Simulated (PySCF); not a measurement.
Gas-phase reaction: 3 InH + 2 CH2F2 + C3H4 (propyne) → 3 InCH3 + 2 CHF2

Computed with PySCF (xtb for GFN2) and rigid-rotor harmonic-oscillator thermochemistry at 1 bar. † marks an energy on the PBE0/def2-TZVP geometry and frequencies; other levels use their own. MP2 and CCSD(T) freeze the core. Open shells (unrestricted): CHF2 (multiplicity 2); the rest are closed-shell singlets. GFN2 has no spin-polarisation term. B3LYP is the form with VWN-RPA correlation. In: scalar-relativistic def2 core potential, no spin-orbit coupling. InH, InCH3, CHF2: computed as isolated molecules; such fragments, hydroxides, amides, oligomers or adducts are transient or little studied in the gas. MP2 isn't extrapolated to the basis-set limit; its ΔH°(298 K) is 96.2 kJ in def2-SVP and 74.8 kJ in def2-TZVPP. CCSD(T) isn't extrapolated to the basis-set limit; its ΔH°(298 K) is 106.2 kJ in def2-SVP and 84.4 kJ in def2-TZVPP. The harmonic model lacks anharmonicity and excited electronic states, which grow with temperature; levels with a mode under 35 cm⁻¹ are left out.

```csv
level,"ΔE electronic, kJ","ΔH°(298 K), kJ","ΔS°(298 K), J/K","ΔG°(2500 K), kJ"
B3LYP/def2-TZVP†,74,89,-73,262
BLYP/def2-TZVP†,79,93,-73,266
CCSD(T)/def2-TZVPP†,70,84,-73,257
GFN2-xTB,363,382,-66,549
MP2/def2-SVP†,81,96,-73,269
MP2/def2-TZVPP†,60,75,-73,247
PBE/def2-SVP,45,61,-71,228
PBE/def2-TZVP†,41,56,-73,229
PBE0/def2-QZVP†,32,47,-73,219
ωB97M-V/def2-TZVP†,77,92,-73,264
```
ΔH° is lowest at PBE0/def2-QZVP† and highest at GFN2-xTB. No reference value is set beside these.
